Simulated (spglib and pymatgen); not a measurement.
Simulated powder pattern, Co Kα, λ = 1.79026 Å (kinematic, ideal powder, no thermal factors, no anomalous dispersion; the 14 strongest lines at most, above 1 %, up to 2θ = 90°):

```tsv
2θ (°)	I/Imax (%)
35.61	100
38.60	55
38.80	56
44.25	31
46.61	33
50.92	21
60.15	12
65.81	26
69.72	17
70.25	8.9
72.03	22
75.79	21
85.77	9.5
88.58	7.7
```

Question: Which structure gives this pattern?
(A) FeBiO3, R3c, hexagonal axes (No. 161), a = b = 5.5881 Å, c = 13.9072 Å, α = β = 90.00°, γ = 120.00°
(B) Er2Ga8Fe, P4/mmm (No. 123), a = b = 4.2463 Å, c = 11.0432 Å, α = β = γ = 90.00°
(C) Er6FeBi2, P-62m (No. 189), a = b = 8.2325 Å, c = 4.1645 Å, α = β = 90.00°, γ = 120.00°
(D) Er(FeGe)2, I4/mmm (No. 139), a = b = 3.8853 Å, c = 10.8375 Å, α = β = γ = 90.00°

Answer: C, Er6FeBi2, P-62m (No. 189), a = b = 8.2325 Å, c = 4.1645 Å, α = β = 90.00°, γ = 120.00°

Other candidates: Er(FeGe)2, DFT-relaxed, Materials Project mp-5451; Er2Ga8Fe, DFT-relaxed, Materials Project mp-1095585; FeBiO3, DFT-relaxed, Materials Project mp-23501.

The structure is the DFT-relaxed one (GGA, GGA+U or r2SCAN) of Materials Project entry mp-1206002. By spglib and pymatgen, symprec 0.01 Å.
